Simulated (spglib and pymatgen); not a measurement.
## YVO4: one structure

An unreduced description of a crystal follows.

```
CELL_PARAMETERS angstrom
     -4.04721    -0.87349     4.26862
     -1.57042     1.03060     9.32867
    -11.62866     0.21612    -1.37821
ATOMIC_POSITIONS crystal
  O  0.64519 0.14594 0.56253
  O  0.38363 0.77672 0.56253
  O  0.50788 0.98145 0.39804
  O  0.44249 0.04684 0.96343
  O  0.21058 0.58055 0.49714
  O  0.18093 0.67762 0.96343
  O  0.61554 0.24301 0.02882
  O  0.31824 0.84211 0.12792
  V  0.53806 0.78678 0.38798
  V  0.28806 0.03678 0.13798
  Y  0.78806 0.53678 0.63798
  Y  0.03806 0.28678 0.88798
```

Question: Reduce this cell to its standard setting and name the space group.

Answer: Tetragonal, point group 4/mmm, Pearson symbol tI24; the primitive cell holds 12 atoms. Sites, in one of the equivalent choices of origin:

Space group I4₁/amd, origin choice 1 (No. 141); a = 7.135 Å, b = 7.135 Å, c = 6.297 Å, α = 90.00°, β = 90.00°, γ = 90.00°

```
atom  site  symmetry       x       y       z
----  ----  --------  ------  ------  ------
Y       4a      -4m2  0.0000  0.0000  0.0000
V       4b      -4m2  0.0000  0.0000  0.5000
O      16h       .m.  0.3154  0.0000  0.0754
```

Structure: Materials Project mp-19133, relaxed with DFT. (spglib and pymatgen; tolerance 0.01 Å.)
